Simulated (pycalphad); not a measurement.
## Effect of Ti content in Al-Ti

Source of the numbers: pycalphad with the COST 507 light-alloy database (1999); pressure 1 atm. These are 1990s assessments: newer ones move some temperatures and phases. Amounts are mole fractions of atoms.

```json
[
 {"alloy": "Al-19.28Ti (at.%)", "liquidus (K)": "___", "first solid": "___", "solidus (K)": "___", "phases at 1040 K": "___"},
 {"alloy": "Al-57.83Ti (at.%)", "liquidus (K)": "1889", "first solid": "bcc", "solidus (K)": "1821", "phases at 1040 K": "ALM_D019 0.55, ALTI 0.45"},
 {"alloy": "Al-77.1Ti (at.%)", "liquidus (K)": "1987", "first solid": "bcc", "solidus (K)": "1987", "phases at 1040 K": "ALM_D019 1.00"}
]
```

Problem. Some entries are withheld; supply them.

Solution. 
- Al-19.28Ti (at.%), liquidus (K): 1623
- Al-19.28Ti (at.%), first solid: AL3M_D022
- Al-19.28Ti (at.%), solidus (K): 938
- Al-19.28Ti (at.%), phases at 1040 K: AL3M_D022 0.77, liquid 0.23

Database names, with the compositions (at.%) that they take in these runs: AL3M_D022: Al 74 Ti 25; ALTI: Ti 50-52 Al 48-50; ALM_D019: Ti 61-77 Al 23-39.
